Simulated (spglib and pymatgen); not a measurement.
ZrNi in Cmcm

Space group Cmcm (No. 63); a = 3.2625 Å, b = 10.0422 Å, c = 4.0372 Å, α = β = γ = 90.00°

```json
[
 {"atom": "Zr", "site": "4c", "symmetry": "m2m", "x": "0.0000", "y": "0.3622", "z": "0.2500"},
 {"atom": "Ni", "site": "4c", "symmetry": "m2m", "x": "0.0000", "y": "0.0832", "z": "0.2500"}
]
```

Task: List all atoms of the conventional cell.

Result: 8 atoms, in fractional coordinates:

| atom | x | y | z |
|---|---|---|---|
| Zr | 0.0000 | 0.3622 | 0.2500 |
| Zr | 0.0000 | 0.6378 | 0.7500 |
| Zr | 0.5000 | 0.1378 | 0.7500 |
| Zr | 0.5000 | 0.8622 | 0.2500 |
| Ni | 0.0000 | 0.0832 | 0.2500 |
| Ni | 0.0000 | 0.9168 | 0.7500 |
| Ni | 0.5000 | 0.4168 | 0.7500 |
| Ni | 0.5000 | 0.5832 | 0.2500 |

Coordinates from mp-556 of the Materials Project (computed, not measured). Analysis: spglib and pymatgen, 0.01 Å.
